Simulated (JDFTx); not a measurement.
System: CaHg(100) (Pm-3m bulk; lattice of mp-11286, not re-optimised at this level), 1x1 cell of 5 atoms in 5 planes (Ca outermost, slab composition Ca3Hg2), area 14.10 Å² a face, 7.5 Å between the outermost planes in a cell 23.5 Å high; k mesh 6×6×1, Fermi width 0.01 Ha, no spin polarisation. Whether this polymorph is the ambient one wasn't checked.

All numbers are PBE, GBRV ultrasoft potentials, plane waves to 20/100 Ha results from JDFTx (a modified build), not measurements. Vacuum. The outer atoms relax from bulk positions, keeping the cell's symmetry; the lattice is not PBE's own optimum in this code, and that strain can shift the moves by a few hundredths of an ångström. Input:

```
lattice \
  7.0952601938 0.0000000000 0.0000000000 \
  0.0000000000 7.0952601938 0.0000000000 \
  0.0000000000 0.0000000000 44.4085639287
coords-type Lattice
ion Ca 0.0000000000 0.0000000000 -0.1597723400 1
ion Ca 0.0000000000 0.0000000000 0.0000000000 0
ion Ca 0.0000000000 0.0000000000 0.1597723400 1
ion Hg 0.5000000000 0.5000000000 -0.0798861700 0
ion Hg 0.5000000000 0.5000000000 0.0798861700 0
ion-species pseudo/ca_pbe_v1.upf
ion-species pseudo/hg_pbe_v1.upf
elec-cutoff 20 100
elec-ex-corr gga-PBE
coulomb-interaction Slab 001
coulomb-truncation-embed 0 0 0
kpoint-folding 6 6 1
elec-smearing Fermi 0.01
lcao-params 10
elec-n-bands 39
electronic-scf nIterations 100 energyDiffThreshold 1e-07
ionic-minimize nIterations 10 energyDiffThreshold 1e-5 knormThreshold 4e-4
dump-name vac.$VAR
dump End State Ecomponents EigStats BandEigs Forces ElecDensity IonicPositions Fillings Kpoints Dtot
```

### Question
How far do the free atoms of the upper face move along the normal, and how much energy is released?

### Answer
Ca (atom 3) -0.07 Å (positive: outward). The free energy falls by 0.010 eV per cell, 6 mJ/m².
